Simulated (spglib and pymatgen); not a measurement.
Film: VAs, Pnma (No. 62), a = 5.8433 Å, b = 3.3617 Å, c = 6.1883 Å, α = β = γ = 90.00°.

Substrate: GaN, P6₃mc (No. 186), a = b = 3.1889 Å, c = 5.1924 Å, α = β = 90.00°, γ = 120.00°; face (001).

Task: Find a small coincidence cell for low-index faces of VAs on GaN (001), and its misfit.

Result: This is not unique; one that fits is lattice matching after Zur and McGill, cells up to 250 Å², about 3 % in length and 1 % in angle, strain as put on the film; geometry alone, chemistry at the interface ignored.

| film face | film meshes | substrate meshes | area (Å²) | side 1 (Å) | side 2 (Å) | angle (°) | strain 1 (%) | strain 2 (%) |
|---|---|---|---|---|---|---|---|---|
| (100) | 5 | 12 | 105.7 | 6.38 | 16.57 | 90.0 | +3.1 | -1.4 |
| (010) | none | – | – | – | – | – | – | – |
| (001) | 6 | 13 | 114.5 | 11.50 | 11.50 | 60.0 | -1.4 | -1.4 |
| (110) | 4 | 20 | 176.1 | 6.38 | 27.62 | 90.0 | +3.1 | +2.4 |

GaN: Coordinates from mp-804 of the Materials Project (computed, not measured).

Coordinates from mp-19940 of the Materials Project (computed, not measured). (spglib and pymatgen; tolerance 0.01 Å.)
